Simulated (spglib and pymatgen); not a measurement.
A powder of Tb(AlAu)2 is tetragonal.

Simulated powder pattern, Cu Kα, λ = 1.54184 Å (kinematic, ideal powder, no thermal factors, no anomalous dispersion; the 18 strongest lines at most, above 1 %, up to 2θ = 90°):

```
2θ (°)  I/Imax (%)
------  ----------
25.37           30
26.78           32
29.41           11
30.63           64
32.95           55
34.07          100
42.07           63
45.59           22
48.11           29
49.77           20
50.58           12
54.45           27
60.96           11
61.01           21
65.79           23
69.81           13
71.76           23
86.76           15
```

Problem. Index the lines and give the lattice centring and cell parameters.

Solution. Centring P, a = b = 4.2956 Å, c = 10.5325 Å, α = β = γ = 90.00°. Lines: 25.37° (003), 26.78° (102), 29.41° (110), 30.63° (111), 32.95° (103), 34.07° (112), 42.07° (200), 45.59° (114), 48.11° (105), 49.77° (203), 50.58° (212), 54.45° (213), 60.96° (116), 61.01° (220), 65.79° (215), 69.81° (311), 71.76° (312), 86.76° (208). The structure behind the pattern has space group P4/nmm, origin choice 1 (No. 129); the lines alone need not fix it.

Structure: Materials Project mp-1078833, relaxed with DFT. Analysis: spglib and pymatgen, 0.01 Å.
